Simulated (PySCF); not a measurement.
Gas-phase reaction: 3 SiH2ClNH2 + 2 N ⇌ H3SiSiCl3 + 5 NH + SiH4

Energies from PySCF, thermal terms from the rigid-rotor harmonic-oscillator model, ideal gas at 1 bar. † marks an energy on the PBE0/def2-TZVP geometry and frequencies; other levels use their own. MP2 freezes the core. 6-31G* has spherical d functions here. Open shells (unrestricted): N (multiplicity 4), NH (multiplicity 3); the rest are closed-shell singlets. SiH2ClNH2, H3SiSiCl3: computed as isolated molecules; such fragments, hydroxides, amides, oligomers or adducts are transient or little studied in the gas. MP2 isn't extrapolated to the basis-set limit.

HF/6-31G* gives ΔH°(298 K) = 782 kJ.

Task: What do MP2/def2-SVP†, PBE0/def2-QZVP†, BLYP/def2-TZVP† give?

Result: MP2/def2-SVP†: 1150 kJ; PBE0/def2-QZVP†: 1093 kJ; BLYP/def2-TZVP†: 1044 kJ. For scale, ΔH°(298 K) is 782 kJ at this level, 1134 kJ at ωB97M-V/def2-TZVP†, and runs from 782 to 1478 kJ over the 19 levels computed († marks an energy on the PBE0/def2-TZVP geometry).
